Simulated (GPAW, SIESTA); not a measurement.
A SIESTA input for a self-consistent single point of BaPdO₃ (P1, 5 atoms in the cell) (DFT, LDA PW92, numerical atomic orbitals DZP, PseudoDojo LDA standard norm-conserving potentials (rewritten from UPF to PSML)):

```
# files in the folder: Ba.psml Pd.psml O.psml (PseudoDojo LDA standard)
SystemName  BaPdO3
SystemLabel bapdo3

NumberOfAtoms                5
NumberOfSpecies              3
%block ChemicalSpeciesLabel
  1 56 Ba
  2 46 Pd
  3 8 O
%endblock ChemicalSpeciesLabel
LatticeConstant              1.0 Bohr
%block LatticeVectors
     7.801299669    0.000000000    0.000000000
     0.000000000    7.801299669    0.000000000
     0.000000000    0.000000000    7.801299669
%endblock LatticeVectors
AtomicCoordinatesFormat      Bohr
%block AtomicCoordinatesAndAtomicSpecies
     0.069806029    0.035737754    0.020330187  1
     3.866690777    3.866402129    3.901890241  2
    -0.008948091    3.873961588    3.819212067  3
     3.889525181    0.043219200    3.932611759  3
     3.884875606    3.882621031    0.027897448  3
%endblock AtomicCoordinatesAndAtomicSpecies

XC.functional                LDA
XC.authors                   PW92
PAO.BasisSize                DZP
PAO.EnergyShift              0.005 Ry
MeshCutoff                   300 Ry
%block kgrid.MonkhorstPack
    5   0   0  0.0
    0   5   0  0.0
    0   0   5  0.0
%endblock kgrid.MonkhorstPack
OccupationFunction           MP
OccupationMPOrder            0
ElectronicTemperature        1160.45 K

MaxSCFIterations             150
SCF.Mixer.Method             Broyden
SCF.Mixer.Weight             0.1
SCF.Mixer.History            6
SCF.DM.Tolerance             1.0E-05
Diag.ParallelOverK           true
WriteForces                  true
```

**Question.** Write the same calculation as an input for GPAW.

**Answer.** One input that does it (others would too):

```python
from ase import Atoms
from ase.units import GPa
from gpaw import GPAW, PW

atoms = Atoms(['Ba', 'Pd', 'O', 'O', 'O'],
              cell=[[4.128270, 0.000000, 0.000000],
                    [0.000000, 4.128270, 0.000000],
                    [0.000000, 0.000000, 4.128270]],
              positions=[[0.036940, 0.018912, 0.010758],
                         [2.046165, 2.046012, 2.064791],
                         [-0.004735, 2.050012, 2.021040],
                         [2.058248, 0.022871, 2.081049],
                         [2.055788, 2.054595, 0.014763]],
              pbc=True)

calc = GPAW(mode=PW(950),
            xc='LDA',
            kpts=(5, 5, 5),
            occupations={'name': 'methfessel-paxton', 'width': 0.1, 'order': 0},
            nbands=-13,
            convergence={'density': 1e-05, 'energy': 1e-05},
            symmetry={'symmorphic': False, 'tolerance': 0.0005},
            maxiter=120,
            txt='-')

atoms.calc = calc

energy = atoms.get_potential_energy()
print('Energy (eV):', round(energy, 6))
forces = atoms.get_forces()
print('Forces (eV/Ang):')
print(forces.round(5))
stress = atoms.get_stress()
print('Stress (GPa, Voigt):', (stress / GPa).round(4))
```

Basis, cutoffs, solver keys and any potentials are the target program's own. This input uses DFT LDA (Perdew-Wang 92), plane waves, GPAW PAW datasets LDA (gpaw-data 1.0.1). LDA parametrisations can differ slightly between programs.

The starting cell comes from a database of computed structures (which also holds hypothetical and non-ambient phases and stackings), without a prior relaxation at this level. Its atoms were displaced at random from the sites of space group no. 221.
